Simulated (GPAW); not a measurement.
Band structure of Co3Ni (P6_3/mmc, 8 atoms in the cell).

```yaml
crystal:
  lattice:
    - [4.94589, 0.00000, 0.00000]
    - [-2.47295, 4.28327, 0.00000]
    - [0.00000, 0.00000, 4.00013]
  atoms:
    - { symbol: Co, position: [0.16501, 0.33001, 0.25000], spin: 3.0 }
    - { symbol: Co, position: [0.83500, 0.66999, 0.75000], spin: 3.0 }
    - { symbol: Co, position: [0.83500, 0.16501, 0.75000], spin: 3.0 }
    - { symbol: Co, position: [0.16501, 0.83500, 0.25000], spin: 3.0 }
    - { symbol: Co, position: [0.66999, 0.83500, 0.25000], spin: 3.0 }
    - { symbol: Co, position: [0.33001, 0.16501, 0.75000], spin: 3.0 }
    - { symbol: Ni, position: [0.66667, 0.33333, 0.25000], spin: 2.0 }
    - { symbol: Ni, position: [0.33333, 0.66667, 0.75000], spin: 2.0 }
```
(The spins are starting values, not results.)

Computed with LDA (Perdew-Wang 92), GPAW PAW datasets LDA (gpaw-data 1.0.1) (plane waves; GPAW).

Settings: spinpol = true; mode = pw; ecut = 800 eV; xc = LDA; kpts = 4 4 5; mesh shift (steps) = 0 0 0; occupations.name = fermi-dirac; occupations.width = 0.1 eV; nbands = -16; convergence.forces = 0.001 eV/Å; symmetry.symmorphic = false; symmetry.tolerance = 0.0005; maxiter = 150; bandpath_npoints = 40.

The starting cell comes from a database of computed structures (which also holds hypothetical and non-ambient phases and stackings), without a prior relaxation at this level. The magnetic order is the one reached from the typed start; others were not searched systematically.

Levels in eV from the Fermi level, bands 45 to 52 of the first spin channel:
```
point     45     46     47     48     49     50     51     52
-----  -----  -----  -----  -----  -----  -----  -----  -----
Γ      -0.52  -0.46  -0.43  -0.34   1.19   1.29   1.29   3.18
M      -0.69  -0.62  -0.57  -0.57   0.97   1.10   4.28   4.38
K      -0.89  -0.80  -0.68  -0.68  -0.60   4.45   5.22   5.22
A      -0.58  -0.58  -0.49  -0.49   1.43   1.43   1.43   1.43
L      -0.54  -0.54  -0.48  -0.48  -0.38  -0.38   2.34   2.34
H      -0.70  -0.70  -0.18  -0.18  -0.16  -0.16  -0.06  -0.06
```

Bands cross the Fermi level along this path, so the cell is metallic at this level.

The net moment of the cell came out as 11.14 μB.
